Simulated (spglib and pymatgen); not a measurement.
# CaCo(PO₃)₄ in C2/c

Space group C2/c (No. 15); a = 12.249 Å, b = 8.766 Å, c = 10.222 Å, α = 90.00°, β = 117.97°, γ = 90.00°

```csv
atom,site,symmetry,x,y,z
Ca,4e,2,0.0000,0.0471,0.7500
Co,4c,-1,0.2500,0.2500,0.0000
P,8f,1,0.3107,0.0069,0.3048
P,8f,1,0.0039,0.2775,0.4755
O,8f,1,0.0737,0.3945,0.1568
O,8f,1,0.1328,0.6350,0.0671
O,8f,1,0.2718,0.0766,0.1568
O,8f,1,0.2847,0.4205,0.1689
O,8f,1,0.4405,0.2446,0.0714
O,8f,1,0.0306,0.1396,0.4120
```

**Question.** Decompose the zone-centre vibrations into irreducible representations and say which are IR or Raman active.

**Answer.** Point group 2/m, 36 atoms in the primitive cell, 108 modes. Γ = 25Ag + 26Bg + 28Au + 29Bu. Acoustic: Au + 2Bu. IR active: 27Au + 27Bu. Raman active: 25Ag + 26Bg. Silent: none. (Labels as in phonopy's character tables, standard setting.)

Coordinates from mp-1045787 of the Materials Project (computed, not measured). By spglib and pymatgen, symprec 0.01 Å.
